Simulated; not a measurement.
# Unnamed-code run on MnPt3 (Pm-3m, 4 atoms in the cell): self-consistent single point

Computed with LDA (PW92), default PAW files made with PBE (plane waves; the unnamed code).

Input:

Input for the unnamed code:
```yaml
crystal:
  lattice:
    - [3.957500, 0.000000, 0.000000]
    - [0.000000, 3.957500, 0.000000]
    - [0.000000, 0.000000, 3.957500]
  atoms:
    - { symbol: Mn, position: [0.000000, 0.000000, 0.000000], spin: 4.0 }
    - { symbol: Pt, position: [0.000000, 0.500000, 0.500000] }
    - { symbol: Pt, position: [0.500000, 0.000000, 0.500000] }
    - { symbol: Pt, position: [0.500000, 0.500000, 0.000000] }
kpoints:
  mp_grid:
    grid: [9, 9, 9]
hamiltonian:
  xc: lda
  pseudopotentials:
    kind: paw
magnetization:
  spin_polarized: true
scf:
  occupations:
    method: fermi_dirac
    width: 0.1
output:
  forces: true
  eigenvalues: true
  stress: true
```

Output, abridged:

```
WARN basis.ecutwfc = 420 eV, the default
WARN dft: RAYON_NUM_THREADS=1 ignored (pool sized by the plan → 1); use --threads N
Pseudopotentials: kind: paw
Pseudopotential: Mn, paw, valence charge 15
Pseudopotential: Pt, paw, valence charge 18
Crystal: 4 atoms, lattice volume = 61.982 Å³
Basis set: ecut = 420 eV, 1213 PW (Γ)
Bands: 44, of which v1, the nominal top of the filled ones, is band 35 counted from 1 (34 counted from 0)
Symmetry: 48 space group operations
Space group: Pm-3m (ITA 221), of the structure as read, at distance tolerance 4.0e-5 Å
Magnetic group: BNS 221.92 (UNI 1594), of the structure as read, at distance tolerance 4.0e-5 Å
k-points: 35 of 729
PAW frozen core: Mn, regenerated for the run's functional, and the local potential with it
PAW frozen core: Pt, regenerated for the run's functional, and the local potential with it
Initial density: superposition of atomic densities (chi_scale 0.1, normalization cell, long waves kept (reshape's long-wave potential 0.00 eV rms))
Starting moments: Σ|m| = 4 μB on 1 of 4 sites
Initial wavefunctions: pseudopotential atomic-orbital guess
Eigensolver: davidson
Functional: x = slater, c = lda
SCF iter   1: F=—  HF=-40580.062425 eV  |F-HF|=—  |Δ(HF+E_count)|=         —  Δρ=1.09e-1 (↑8.17e-2 ↓1.09e-1)  dr2=3.38e1  dr2_m=1.37e-1  M=3.934 μB ∫|m|=3.981 μB  β_m=0.30  ethr=3.10e-3  ⟨swp⟩=5.5  Hψ=9695  notcnv=0  defer=21
Mixer restart at iter 1: flushing history
all-band conjugate gradients solve this SCF's bands
preconditioner: auto → Kerker (q_TF=auto, 2.778 Å⁻¹)
spin=Collinear: Kerker preconditioning applied to the charge; magnetization (m = ρ↑ − ρ↓) channel mixes plain (no charge-response kernel on spin).
SCF iter   2: F=—  HF=-40578.386105 eV  |F-HF|=—  |Δ(HF+E_count)|=    1.68e0  Δρ=5.23e-2 (↑3.77e-2 ↓5.23e-2)  dr2=8.46e0  dr2_m=3.65e-2  M=4.127 μB ∫|m|=4.209 μB  β_m=0.41  ethr=3.10e-3  ⟨swp⟩=3.0  Hψ=6028  notcnv=0  defer=66
SCF iter   3: F=—  HF=-40577.029204 eV  |F-HF|=—  |Δ(HF+E_count)|=    1.36e0  Δρ=1.44e-2 (↑1.29e-2 ↓1.44e-2)  dr2=8.22e-1  dr2_m=1.18e-2  M=4.199 μB ∫|m|=4.326 μB  β_m=0.49  ethr=3.10e-3  ⟨swp⟩=2.2  Hψ=5307  notcnv=0  defer=73
SCF iter   4: F=—  HF=-40576.871897 eV  |F-HF|=—  |Δ(HF+E_count)|=   1.57e-1  Δρ=9.07e-3 (↑7.15e-3 ↓9.07e-3)  dr2=9.95e-2  dr2_m=4.07e-3  M=4.219 μB ∫|m|=4.358 μB  β_m=0.74  ethr=1.19e-3  ⟨swp⟩=2.1  Hψ=4126  notcnv=0  defer=82
SCF iter   5: F=—  HF=-40576.923286 eV  |F-HF|=—  |Δ(HF+E_count)|=   5.14e-2  Δρ=5.41e-3 (↑2.08e-3 ↓5.41e-3)  dr2=3.06e-2  dr2_m=1.93e-3  M=4.199 μB ∫|m|=4.345 μB  β_m=0.87  ethr=1.44e-4  ⟨swp⟩=2.3  Hψ=5540  notcnv=0  defer=82
SCF iter   6: F=—  HF=-40576.929823 eV  |F-HF|=—  |Δ(HF+E_count)|=   6.54e-3  Δρ=1.89e-3 (↑1.22e-3 ↓1.89e-3)  dr2=1.68e-3  dr2_m=1.23e-3  M=4.203 μB ∫|m|=4.352 μB  β_m=0.93  ethr=4.44e-5  ⟨swp⟩=2.0  Hψ=4483  notcnv=0  defer=81
SCF iter   7: F=—  HF=-40576.929580 eV  |F-HF|=—  |Δ(HF+E_count)|=   2.43e-4  Δρ=3.70e-4 (↑3.58e-4 ↓3.70e-4)  dr2=3.85e-4  dr2_m=2.59e-6  M=4.206 μB ∫|m|=4.355 μB  β_m=0.95  ethr=2.43e-6  ⟨swp⟩=1.8  Hψ=3776  notcnv=0  defer=81
SCF iter   8: F=—  HF=-40576.929547 eV  |F-HF|=—  |Δ(HF+E_count)|=   3.29e-5  Δρ=1.12e-4 (↑1.12e-4 ↓9.73e-5)  dr2=6.41e-6  dr2_m=5.22e-6  M=4.204 μB ∫|m|=4.354 μB  β_m=0.97  ethr=5.58e-7  ⟨swp⟩=1.5  Hψ=3270  notcnv=0  defer=81
SCF iter   9: F=—  HF=-40576.929545 eV  |F-HF|=—  |Δ(HF+E_count)|=   2.07e-6  Δρ=2.66e-5 (↑2.66e-5 ↓2.05e-5)  dr2=1.66e-6  dr2_m=1.45e-8  M=4.204 μB ∫|m|=4.354 μB  β_m=0.99  ethr=9.29e-9  ⟨swp⟩=2.1  Hψ=4109  notcnv=0  defer=81
SCF iter  10: F=—  HF=-40576.929545 eV  |F-HF|=—  |Δ(HF+E_count)|=   6.53e-8  Δρ=1.69e-5 (↑1.69e-5 ↓9.55e-6)  dr2=5.14e-7  dr2_m=1.20e-8  M=4.204 μB ∫|m|=4.354 μB  β_m=0.99  ethr=2.41e-9  ⟨swp⟩=2.0  Hψ=3372  notcnv=0  defer=81
SCF iter  11: F=—  HF=-40576.929545 eV  |F-HF|=—  |Δ(HF+E_count)|=   1.72e-8  Δρ=1.19e-6 (↑9.45e-7 ↓1.19e-6)  dr2=5.60e-9  dr2_m=9.07e-11  M=4.204 μB ∫|m|=4.354 μB  β_m=0.98  ethr=7.44e-10  ⟨swp⟩=1.7  Hψ=3462  notcnv=0  defer=81
SCF iter  12: F=-40576.929545 eV  HF=-40576.929545 eV  |F-HF|=1.05e-8  |Δ(HF+E_count)|=  4.87e-10  Δρ=2.49e-6 (↑2.49e-6 ↓1.42e-6)  dr2=1.08e-8  dr2_m=2.36e-10  M=4.204 μB ∫|m|=4.354 μB  ethr=8.12e-12  ⟨swp⟩=5.8  Hψ=10581  notcnv=0
SCF 1 converged in 12 iterations: F = -40576.929545 eV  dr2 = 1.08e-8
SCF converged after 12 iterations
Magnetization: 4.2042 μB (36.6021 up, 32.3979 down)
Absolute magnetization: 4.3553 μB (∫|ρ↑−ρ↓|, with the PAW one-centre terms)
Spin contamination: 0.2508 ħ² per cell (⟨S²⟩ above its minimum at these occupations)
Per-site moments (μB) at R_I (Å): [(3.7379113997990374, 1.1543297232001268), (0.13989387753712793, 1.1543297232001268), (0.13989387753712726, 1.1543297232001268), (0.1398938775371272, 1.1543297232001268)]
Free energy (F): -40576.929545 eV
Harris-Foulkes:  -40576.929545 eV  (|F-HF|=1.05e-8)
Internal energy: -40576.811201 eV  (E = F + TS)
E sigma→0 (E₀):  -40576.870373 eV
Entropy (-TS):   -0.118343 eV (-29.586 meV/atom)
Fermi energy:    19.859342 eV
--- Per-component energies (eV) ---
  E_band       = -724.393114
  E_kinetic    = 2210.688667
  E_local      = -6501.433914  (includes V_loc(G=0)·N_el)
  E_nonlocal   = 870.485748
  E_hartree    = 2466.321676
  E_xc         = -891.153353
  E_vxc        = -1049.710392  (∫ρ·V_xc dr)
  E_paw        = -28777.725282  (= ΣΔE_a)
  E_vpaw       = -1187.064215  (= ΣTr[D̂ρ^β])
  E_aug_tail   = 0.000530  (compensation charges beyond the density's cutoff)
  E_ewald      = -9955.770835
  E_core_change = 1.775561  (= ΣΔE_core)
  E_smearing   = -0.118343  (= −TS)
  E_closure    = 0.000000  (closes the sum)
  Σ components = -40576.929545   (vs F -40576.929545, Δ=0.00e0)
--- Forces (eV/Å), atoms counted from 1 ---
  atom   1  Mn    -0.00000000     0.00000000    -0.00000000
   [... zero for the other atoms too ...]
  max |Σ_I F_I| component: 1.18e-28 eV/Å
--- Stress (GPa, compression-positive) ---
      -18.953202       0.000000       0.000000
        0.000000     -18.953202       0.000000
        0.000000       0.000000     -18.953202
  P = ⅓ Tr σ = -18.9532 GPa (-189.532 kbar)
  The stress holds the Pulay correction. Without it, at fixed plane waves, as pw.x and ABINIT print it: P = -18.9994 GPa
--- Band table (eV; the first three rows and the last of 70) ---
  k-point 0 ↑: bands = ["-78.5979", "-78.5691", "-78.5691", "-60.3369", "-32.8510", "-32.8510", "-32.8510", "-32.6492", "-32.6492", "-32.6492", "-32.5629", "-32.5629", "-32.5629", "-29.4233", "-29.4233", "-29.4233", "10.4686", "13.3463", "13.8914", [...]
  k-point 1 ↑: bands = ["-78.5971", "-78.5699", "-78.5691", "-60.3369", "-32.8461", "-32.8461", "-32.8427", "-32.6505", "-32.6505", "-32.6495", "-32.5718", "-32.5664", "-32.5664", "-29.4240", "-29.4235", "-29.4235", "10.6227", "13.4433", "13.9345", [...]
  k-point 2 ↑: bands = ["-78.5950", "-78.5721", "-78.5691", "-60.3369", "-32.8329", "-32.8329", "-32.8187", "-32.6550", "-32.6550", "-32.6503", "-32.5972", "-32.5751", "-32.5751", "-29.4256", "-29.4241", "-29.4241", "11.0711", "13.7000", "14.0407", [...]
  k-point 34 ↓: bands = ["-78.4916", "-78.4907", "-78.4907", "-56.4160", "-32.8620", "-32.6885", "-32.6878", "-32.6878", "-32.5084", "-32.5084", "-32.4494", "-32.4494", "-32.4487", "-25.6141", "-25.6138", "-25.6138", "13.5776", "13.6983", "13.6983", [...]
```

The run converged in 12 iterations.

The starting cell comes from a database of computed structures (which also holds hypothetical and non-ambient phases and stackings), without a prior relaxation at this level. Its lattice was rescaled by a random factor within 2.5 % of one. Spin-orbit coupling is off. With one magnetic atom in the cell only a parallel order is possible. With a pressure of about -19 GPa the cell is away from its equilibrium volume at this level. The unnamed code's pressure includes its estimate of the finite-basis (Pulay) stress.
